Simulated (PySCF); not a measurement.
Al(AsH2)(Me)(OH) (CH6AlAsO), SMILES [CH3][Al]([OH])[AsH2]. The structure is a stationary point at PBE0-D3(BJ)/def2-SVP. The structure was generated by enumeration; whether it is a known compound was not checked. Other conformers were not sampled.

Computed equilibrium geometry at PBE0-D3(BJ)/def2-SVP (PySCF confirms it by a frequency run) as Cartesian coordinates in Å (one conformer of several):
```xyz
10

Al     0.8297     0.5975    -0.0521
As    -1.1329    -0.8171     0.1457
H     -0.2588    -2.0662     0.1100
H     -1.3225    -0.8122    -1.3697
C      0.9614     2.0993    -1.2951
H      1.1848     1.7325    -2.3119
H      1.7491     2.8199    -1.0228
H      0.0061     2.6457    -1.3609
O      2.0716     0.2018     1.0535
H      2.9009     0.6688     1.1676
```
Charge 0, spin multiplicity 1.
